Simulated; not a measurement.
# Transmission past a defect: armchair graphene nanoribbon (N = 4, H edges), Pt in place of one C, part 4 of 5

What does the defect do to the conductance?

DFT PBE, plane waves, PAW; relaxation of a wire's period (the session's first sound run).

So far. Step 3 (The perfect wire): At the computed energy nearest the Fermi level there are 0 channels a spin; the gap is 2.46 eV. Step 4 (Relaxing the junction): The largest force component on a free atom ends at 0.055 eV/Å, under the limit of 0.07. Pt ends nearest to C at 1.93 Å, C at 1.94 Å and C at 1.94 Å. 9 atoms of the wire itself, hydrogen apart, moved by over 0.45 Å, up to 1.58 Å.

## (5) The open system

This step: DFT PBE, plane waves, PAW; transmission of a junction in a wire.

The cell is now read as a scatterer between two semi-infinite leads, named by two sites one period apart. The scattering states in its self-consistent potential are matched to the leads' states at each energy. One point across is taken, as for a wire in vacuum.

File input.yaml:

```yaml
crystal:
  lattice:
    - [12.543, 0.0, 0.0]
    - [0.0, 7.0, 0.0]
    - [0.0, 0.0, 30.2674500853]
  atoms:
    - { symbol: C, position: [0.354757898, 0.5, 0.001179639] }
    - { symbol: C, position: [0.548978842, 0.5, 0.999903585] }
    - { symbol: C, position: [0.354757898, 0.5, 0.046439409] }
    - { symbol: C, position: [0.548978842, 0.5, 0.047715463] }
    - { symbol: H, position: [0.721727157, 0.5, 0.055671512] }
    - { symbol: H, position: [0.27823797, 0.5, 0.063376107] }
    - { symbol: C, position: [0.450986285, 0.5, 0.071332156] }
    - { symbol: C, position: [0.645207229, 0.5, 0.07260821] }
    - { symbol: C, position: [0.450986285, 0.5, 0.119144034] }
    - { symbol: C, position: [0.645207229, 0.5, 0.11786798] }
    - { symbol: H, position: [0.27823797, 0.5, 0.127100083] }
    - { symbol: H, position: [0.721727157, 0.5, 0.134804679] }
    - { symbol: C, position: [0.354757898, 0.5, 0.144036782] }
    - { symbol: C, position: [0.548978842, 0.5, 0.142760728] }
    - { symbol: C, position: [0.354757898, 0.5, 0.189296552] }
    - { symbol: C, position: [0.548978842, 0.5, 0.190572605] }
    - { symbol: H, position: [0.721727157, 0.5, 0.198528655] }
    - { symbol: H, position: [0.27823797, 0.5, 0.20623325] }
    - { symbol: C, position: [0.450986285, 0.5, 0.214189299] }
    - { symbol: C, position: [0.645207229, 0.5, 0.215465353] }
    - { symbol: C, position: [0.450986285, 0.5, 0.262001177] }
    - { symbol: C, position: [0.645207229, 0.5, 0.260725123] }
    - { symbol: H, position: [0.27823797, 0.5, 0.269957226] }
    - { symbol: H, position: [0.721727157, 0.5, 0.277661821] }
    - { symbol: C, position: [0.3549379255, 0.5093674523, 0.2868514849] }
    - { symbol: C, position: [0.5489495352, 0.5042898805, 0.2853893529] }
    - { symbol: C, position: [0.3558539721, 0.5369181765, 0.3316575118] }
    - { symbol: C, position: [0.5498093063, 0.5245336297, 0.3327263752] }
    - { symbol: H, position: [0.7222761136, 0.498193352, 0.3404290811] }
    - { symbol: H, position: [0.2792201296, 0.5454606165, 0.3484987658] }
    - { symbol: C, position: [0.4527390281, 0.553850651, 0.3561223715] }
    - { symbol: C, position: [0.6465993546, 0.5249654524, 0.3570174647] }
    - { symbol: C, position: [0.4546118876, 0.6015174046, 0.402464813] }
    - { symbol: C, position: [0.6485652785, 0.5608080238, 0.4014243389] }
    - { symbol: H, position: [0.2835948749, 0.6489162532, 0.4038564769] }
    - { symbol: H, position: [0.7250566329, 0.5649043765, 0.4186004764] }
    - { symbol: C, position: [0.356335143, 0.6541609772, 0.4238574285] }
    - { symbol: C, position: [0.5539091314, 0.6043452013, 0.4254991068] }
    - { symbol: C, position: [0.3403878548, 0.7196486628, 0.4654210411] }
    - { symbol: C, position: [0.5667631308, 0.644166117, 0.4717822602] }
    - { symbol: H, position: [0.702343986, 0.4722537734, 0.4827852699] }
    - { symbol: H, position: [0.2615843116, 0.7501898576, 0.4795777835] }
    - { symbol: Pt, position: [0.4600594477, 0.8014518859, 0.5007794066] }
    - { symbol: C, position: [0.6372818843, 0.5456817394, 0.499826588] }
    - { symbol: C, position: [0.4513116965, 0.6639969675, 0.5563750799] }
    - { symbol: C, position: [0.6305600376, 0.5158792921, 0.5449087988] }
    - { symbol: H, position: [0.2867896501, 0.7539740588, 0.5664808472] }
    - { symbol: H, position: [0.6939848514, 0.432068009, 0.5600058744] }
    - { symbol: C, position: [0.3577353347, 0.6891655556, 0.5811967806] }
    - { symbol: C, position: [0.5441722496, 0.5738100044, 0.5725167907] }
    - { symbol: C, position: [0.3549852506, 0.6250885188, 0.6242460034] }
    - { symbol: C, position: [0.5453901768, 0.5415309978, 0.6198798772] }
    - { symbol: H, position: [0.7166407777, 0.4967649062, 0.6250526421] }
    - { symbol: H, position: [0.2812970398, 0.6397192879, 0.6429669431] }
    - { symbol: C, position: [0.4491473054, 0.5548423013, 0.6445490156] }
    - { symbol: C, position: [0.6417509383, 0.5045352074, 0.6432571993] }
    - { symbol: C, position: [0.4508099665, 0.5142823119, 0.6912039389] }
    - { symbol: C, position: [0.6440812662, 0.4918731909, 0.6885278902] }
    - { symbol: H, position: [0.2784258442, 0.4975465053, 0.6982891933] }
    - { symbol: H, position: [0.7210343962, 0.4744774731, 0.7047798632] }
    - { symbol: C, position: [0.354757898, 0.5, 0.715465353] }
    - { symbol: C, position: [0.548978842, 0.5, 0.714189299] }
    - { symbol: C, position: [0.354757898, 0.5, 0.760725123] }
    - { symbol: C, position: [0.548978842, 0.5, 0.762001177] }
    - { symbol: H, position: [0.721727157, 0.5, 0.769957226] }
    - { symbol: H, position: [0.27823797, 0.5, 0.777661821] }
    - { symbol: C, position: [0.450986285, 0.5, 0.785617871] }
    - { symbol: C, position: [0.645207229, 0.5, 0.786893925] }
    - { symbol: C, position: [0.450986285, 0.5, 0.833429748] }
    - { symbol: C, position: [0.645207229, 0.5, 0.832153694] }
    - { symbol: H, position: [0.27823797, 0.5, 0.841385798] }
    - { symbol: H, position: [0.721727157, 0.5, 0.849090393] }
    - { symbol: C, position: [0.354757898, 0.5, 0.858322496] }
    - { symbol: C, position: [0.548978842, 0.5, 0.857046442] }
    - { symbol: C, position: [0.354757898, 0.5, 0.903582266] }
    - { symbol: C, position: [0.548978842, 0.5, 0.90485832] }
    - { symbol: H, position: [0.721727157, 0.5, 0.912814369] }
    - { symbol: H, position: [0.27823797, 0.5, 0.920518964] }
    - { symbol: C, position: [0.450986285, 0.5, 0.928475014] }
    - { symbol: C, position: [0.645207229, 0.5, 0.929751067] }
    - { symbol: C, position: [0.450986285, 0.5, 0.976286891] }
    - { symbol: C, position: [0.645207229, 0.5, 0.975010837] }
    - { symbol: H, position: [0.27823797, 0.5, 0.984242941] }
    - { symbol: H, position: [0.721727157, 0.5, 0.991947536] }
kpoints:
  mp_grid: { grid: [1, 1, 3] }
scf:
  occupations: { method: fermi_dirac, width: 0.05 }
hamiltonian:
  xc: pbe
output:
  transmission:
    e_range: [-1.5, 1.5]
    de: 0.05
    kmesh: [1, 1]
    reduced_basis: true
    leads: [[72, 0]]
  dos: { projected: true, e_range: [-4, 3] }
  write_potential: true
  write_density: true
  volumetric_format: npy
  elf: true
basis:
  ecutwfc: "340 eV"
```

The run is started by

```
dft run input.yaml --threads 8 --pin off --max-ram 16384MiB --backend cpu --events-out ev --progress --plain --runs-dir out
```

Numbers of over 12 decimals in the logs are rounded to 6 here.

The log of the run:

```text
[...]
Crystal: 84 atoms, lattice volume = 2657.512 Å³
Basis set: ecut = 340 eV, 37915 PW (Γ)
Bands: 217, of which v1, the nominal top of the filled ones, is band 133 counted from 1 (132 counted from 0)
Symmetry: 1 space group operations
[...]
k-points: 2 of 3 (time reversal used)
[...]
SCF iter   1: F=—  HF=-26760.230598 eV  |F-HF|=—  |Δ(HF+E_count)|=         —  Δρ=4.52e-3  dr2=1.10e0  ethr=1.77e-3  ⟨swp⟩=6.0  Hψ=1940  notcnv=0  defer=118
[...]
SCF iter  11: F=-26760.063317 eV  HF=-26760.063317 eV  |F-HF|=1.59e-8  |Δ(HF+E_count)|=   1.14e-7  Δρ=1.06e-6  dr2=1.96e-8  ethr=3.76e-11  ⟨swp⟩=28.5  Hψ=3458  notcnv=0
SCF 1 converged in 11 iterations: F = -26760.063317 eV  dr2 = 1.96e-8
[...]
transmission: 8 of 56 steps passed
transmission: 12 of 56 steps passed
[...]
transmission: 56 of 56 steps passed
WARN: The output density's exchange-correlation potential varies sharply where the density is thin. Do not read a vacuum level from v_tot or v_xc, or from such a field of the output density. On a cell that repeats whose density bears no net charge and no dipole along the vacuum's axis use v_es (v_loc + v_h of the components); under efield.dipole_correction with no amplitude use v_es + v_field, which holds any externa [...]
SCF converged after 11 iterations
Free energy (F): -26760.063317 eV
[...]
Internal energy: -26760.062933 eV  (E = F + TS)
E sigma→0 (E₀):  -26760.063125 eV
Entropy (-TS):   -0.000384 eV (-0.005 meV/atom)
Fermi energy:    -1.463667 eV
[...]
--- Band table (eV) ---
  k-point 0: bands = [... 129 lower, -2.9176, -2.8712, -2.7236, -1.8883, -1.0395, -0.7108, -0.1543, -0.0773, ... 80 higher]
  k-point 1: bands = [... 129 lower, -2.9814, -2.8621, -2.7281, -1.8895, -1.0375, -0.7088, -0.1380, -0.0687, ... 80 higher]
--- Transmission ---
  basis      : 625 plane waves across, 56 finite elements along
  points     : 1, standing for a mesh of 1 x 1
[...]
crystal 0  : C8H4, at the sites [72, 0], period 4.3239 Å, over 17.30 Å; its Hamiltonian steps by up to 35.6 meV: too much for a lead, lay more layers or, if its atoms are ordered, name the step of that order
[...]
channels       : 0.000000e0 a spin
[...]
slowest decay  : 0.1664 /Å at (0.0000, 0.0000)
  junction   : crystal 0 to crystal 0, 0.34 to 26.29 Å
    transmission   : 0.000000e0 a spin
[...]
```

Run time: 3.5 min. Hardware: 8 threads of Arm Neoverse V1, shared host; peak memory 7.3 GiB; 24 min of CPU time.

This step gave:

* energy at zero smearing: -26760.0631 eV
* transmission at the energy nearest the Fermi level, one spin: 0
* step of the lead's Hamiltonian: 35.6 meV
* slowest decay in the lead at the energy nearest the Fermi level: 0.1664 Å⁻¹

Table of transmission, one spin by energy, zero at the Fermi level:

```
energy (eV)  transmission, one spin
      -1.50                   0.949
      -1.35                  0.0644
      -1.20                       0
      -1.05                       0
      -0.95                       0
      -0.80                       0
      -0.65                       0
      -0.50                       0
      -0.35                       0
      -0.20                       0
      -0.05                       0
       0.00                       0
       0.05                       0
       0.20                       0
       0.35                       0
       0.50                       0
       0.65                       0
       0.80                       0
       0.95                       0
       1.05                       0
       1.20                       0
       1.30                   0.452
       1.35                   0.357
       1.50                    1.14
```

Table of open channels of the lead, one spin by energy, zero at the Fermi level:

```
energy (eV)  open channels of the lead, one spin
      -1.50                                    2
      -1.35                                    1
      -1.20                                    0
      -1.05                                    0
      -0.95                                    0
      -0.80                                    0
      -0.65                                    0
      -0.50                                    0
      -0.35                                    0
      -0.20                                    0
      -0.05                                    0
       0.00                                    0
       0.05                                    0
       0.20                                    0
       0.35                                    0
       0.50                                    0
       0.65                                    0
       0.80                                    0
       0.95                                    0
       1.05                                    0
       1.20                                    0
       1.35                                    2
       1.50                                    2
```

Projected DOS an atom over height of the atomic layer and energy from the Fermi level.  broadened by a Gaussian of 0.15 eV, since few k-points sample the long cell.

Ten even steps from '0' (0.00 states/eV) to '9' (1.76 states/eV), each cell a mean:
```
2111111110110101101011111111110
0000000000000000000000000000000
0000000000000203000000000000000
0000000000000304100000000000000
0000000000000203200000000000000
0000000000000000000000000000000
0000000000000000000000000000000
0000000000000201300000000000000
0000000000000100100000000000000
0000000000000000000000000000000
0000000000000000000000000000000
1110111111000001000000101111110
1000000010110001100000110100100
1000000000000001101000000000000
1000000000000001001000000000000
0000000000000002001000000000000
0000000000000002001000000000000
1000000000000002001000000000000
0000000000000003001000000000000
1111101000000005001000000001111
1111111111111009101101111111110
1011011111111008202111111111100
```
Columns: height of the atomic layer (Å) from 0.0357 to 30.1 (not evenly spaced); rows upwards: energy from the Fermi level (eV) from -3.98 to 1.47.

Electrostatic potential energy in the ca plane at fractional y = 0.525, with atoms of C and H within 0.2 Å of it. With pseudopotentials it is smooth inside the atoms' cores, unlike the true potential.

Ten even steps from '0' (-59 eV) to '9' (2 eV), each cell a mean:
```
99999999999999999999999999999999999999999999
99999999999999999999999999999999999999999999
99999999999999999999999999999999999999999999
99999999999999999999999999999999999999999999
99999999999999999999999999999999999999999999
99999899999999999999998999999999998999998899
89987589998899999999974799987799974799985589
25643699997547866899986447644799986347534799
02510589996003300599985004401699984005201799
57876778987547633578865457765568755568755568
79998558988999987215500489984005400689983016
78988789999999998547732578875347634678875347
04765799999999999989986215511589984126412689
14766899999999999999996215511589984126412689
78999999999999999999988778876336633689875347
89999999999999999999987899985005301699984005
79999999999999999999999999986568865699985578
79999999999999999999999999985799996589975899
99999999999999999999999999999999999999999999
99999999999999999999999999999999999999999999
99999999999999999999999999999999999999999999
99999999999999999999999999999999999999999999
99999999999999999999999999999999999999999999
99999999999999999999999999999999999999999999
```
Columns run along c (16.0 Å, from fractional 0.36 to 0.89 of the cell; values clipped at the 3rd and 97th percentile), rows up along a (12.5 Å). Atoms in or near the plane, at fractional coordinates: C at (0.50, 0.64), C at (0.54, 0.63), C at (0.62, 0.55), H at (0.63, 0.72), C at (0.64, 0.64), C at (0.69, 0.45), H at (0.70, 0.28), C at (0.72, 0.35), C at (0.71, 0.55), C at (0.76, 0.35), C at (0.76, 0.55), H at (0.77, 0.72), H at (0.78, 0.28), C at (0.79, 0.45) and more.

Valence density in the ca plane at fractional y = 0.525, with atoms of C and H within 0.2 Å of it. It is the smooth field of the valence electrons, not physical close to the nuclei.

Ten even steps from '0' (0.0 e/Å³) to '9' (1.9 e/Å³), each cell a mean:
```
00000000000000000000000000000000000000000000
00000000000000000000000000000000000000000000
00000000000000000000000000000000000000000000
00000000000000000000000000000000000000000000
00000000000000000000000000000000000000000000
00001100001100000000000000001000001000011000
20036521135310023210111000145311134200156311
10027976677310137754454200148755675200148765
20137999987310137999997310148999986310148999
53469853356421235655688632479743478643478643
98999621124542222111247877898411148888897311
65579732234421110000024555688522369754688422
21137975554210000000012211248877898411258876
31137875443200000000011100136877898421258876
76689631112110000000000001135422369865688421
99998510001110000000000001233200148899986200
53358610000000000000000000111100157633477300
10014410000000000000000000000000134200134200
00000000000000000000000000000000000000000000
00000000000000000000000000000000000000000000
00000000000000000000000000000000000000000000
00000000000000000000000000000000000000000000
00000000000000000000000000000000000000000000
00000000000000000000000000000000000000000000
```
Columns run along c (16.0 Å, from fractional 0.29 to 0.82 of the cell), rows up along a (12.5 Å). Atoms in or near the plane, at fractional coordinates: C at (0.33, 0.36), C at (0.33, 0.55), H at (0.34, 0.72), H at (0.35, 0.28), C at (0.36, 0.65), C at (0.50, 0.64), C at (0.54, 0.63), C at (0.62, 0.55), H at (0.63, 0.72), C at (0.64, 0.64), C at (0.69, 0.45), H at (0.70, 0.28), C at (0.72, 0.35), C at (0.71, 0.55) and more.

(Part 4 of 5 ends here.)

[Logs are printed without paths, hosts, clocks, repeated set-up lines and the standing remarks that a program may print on its own settings, such as how far it seeks lower states.]

[Hosts, paths, dates, database ids (printed as entryN), source tags and the programs' standing remarks are cut or masked in the printed files.]
